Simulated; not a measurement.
Input for the program: U-r2SCAN/def2-TZVPPD on FIMg (SMILES [F][Mg][I]), a point of a bond scan (R = 2.785 Å). Elements past Kr take the def2 small-core potentials; no spin–orbit coupling. Files ending in .json are basis or fitting sets from the Basis Set Exchange.

Input for the program:
```yaml
crystal:
  periodic: [false, false, false]
  atoms:
    - {symbol: Mg, position_ang: [-0.00000000, -0.00000000, -1.60062692]}
    - {symbol: F, position_ang: [-0.00000000, -0.00000000, -3.35143998]}
    - {symbol: I, position_ang: [0.00000000, 0.00000000, 1.18473309]}
basis:
  gaussian:
    orbitals: def2-TZVPPD.json
hamiltonian:
  xc: {name: r2SCAN}
magnetization: {spin_polarized: true, initial_magnetization: 0}
```

Q: Predict the final total energy.

A: -597.8582 hartree.

Q: How many basis functions does it have, and what does it roughly cost on one machine?

A: 134 functions; around 7 core-seconds (rough).
